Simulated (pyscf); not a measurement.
One four-centre exchange on the singlet surface with elements of a group swapped. ωB97M-D3(BJ)/def2-TZVP, kcal/mol, from the separated reactants. Structures and frequencies: ωB97X-D3(BJ)/def2-SVP in PySCF.

```csv
step,barrier,reaction energy,imaginary mode (i cm⁻¹)
`[NH2][Si]([Cl])([Cl])[Cl]` + `[H][H]` → `[Cl][SiH]([Cl])[Cl]` + `[NH3]`,49.6,+11.6,1533
`[NH2][Si]([F])([F])[F]` + `[H][H]` → `[F][SiH]([F])[F]` + `[NH3]`,___,___,1504
`[NH2][Ge]([Cl])([Cl])[Cl]` + `[H][H]` → `[Cl][GeH]([Cl])[Cl]` + `[NH3]`,44.6,-0.7,1635
`[NH2][Ge]([F])([F])[F]` + `[H][H]` -> `[F][GeH]([F])[F]` + `[NH3]`,41.4,-0.3,1613
`[NH2][Sn]([Cl])([Cl])[Cl]` + `[H][H]` → `[Cl][SnH]([Cl])[Cl]` + `[NH3]`,32.8,-5.0,1599
```

Task: What belongs in the gaps?

Result: 
- `[NH2][Si]([F])([F])[F]` + `[H][H]` → `[F][SiH]([F])[F]` + `[NH3]`, barrier: 49.1
- `[NH2][Si]([F])([F])[F]` + `[H][H]` → `[F][SiH]([F])[F]` + `[NH3]`, reaction energy: +12.8

Row 1: On the product side the descent ends in an adduct with a N–Si contact (not fully relaxed), 5.7 kcal/mol under the separated species and 43.2 kcal/mol under the saddle at ωB97X-D3(BJ)/def2-TZVP. Row 2: On the product side the descent ends in an adduct with a N–Si contact (not fully relaxed), 2.7 kcal/mol over the separated species and 33.3 kcal/mol under the saddle at ωB97X-D3(BJ)/def2-TZVP. Row 3: On the product side the descent ends in a complex (not fully relaxed), 6.1 kcal/mol under the separated species and 50.4 kcal/mol under the saddle at ωB97X-D3(BJ)/def2-TZVP. Row 4: On the product side the descent ends in an adduct with a Ge–N contact (not fully relaxed), 13.1 kcal/mol under the separated species and 53.7 kcal/mol under the saddle at ωB97X-D3(BJ)/def2-TZVP. Row 5: On the product side the descent ends in an adduct with a N–Sn contact (not fully relaxed), 14.8 kcal/mol under the separated species and 50.5 kcal/mol under the saddle at ωB97X-D3(BJ)/def2-TZVP. Each row is the saddle that its search found. Elements up to Kr have no core potential and no relativistic terms here. Elements past Kr carry the def2 core potentials, without spin-orbit coupling.
